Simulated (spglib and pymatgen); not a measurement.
Sn$_{2}$Pt in Fm-3m

```cif
data_Pt4Sn8
_chemical_formula_sum 'Sn8 Pt4'
_space_group_name_H-M_alt 'Fm-3m'
_space_group_IT_number 225
_space_group_name_Hall '-F 4 2 3'
_cell_length_a 6.48619
_cell_length_b 6.48619
_cell_length_c 6.48619
_cell_angle_alpha 90.000
_cell_angle_beta 90.000
_cell_angle_gamma 90.000
loop_
_atom_site_label
_atom_site_type_symbol
_atom_site_symmetry_multiplicity
_atom_site_Wyckoff_symbol
_atom_site_fract_x
_atom_site_fract_y
_atom_site_fract_z
_atom_site_occupancy
Sn1 Sn 8 c 0.25000 0.25000 0.25000 1
Pt1 Pt 4 a 0.00000 0.00000 0.00000 1
```

### Question
Describe the stacking of atomic layers parallel to (111) and the surface mesh of an ideal cut.

### Answer
Surface mesh 4.586 Å × 4.586 Å, angle 120.0°, area 18.22 Å². The stacking repeats (up to a lateral shift) every 3.745 Å. Layers (atoms within 0.1 Å grouped), per mesh:

| layer | height (Å) | atoms | gap to next (Å) |
|---|---|---|---|
| 1 | 0.00 | Sn | 0.94 |
| 2 | 0.94 | Pt | 0.94 |
| 3 | 1.87 | Sn | 1.87 |

The structure is the DFT-relaxed one (GGA, GGA+U or r2SCAN) of Materials Project entry mp-19962. Worked out with spglib and pymatgen to 0.01 Å.
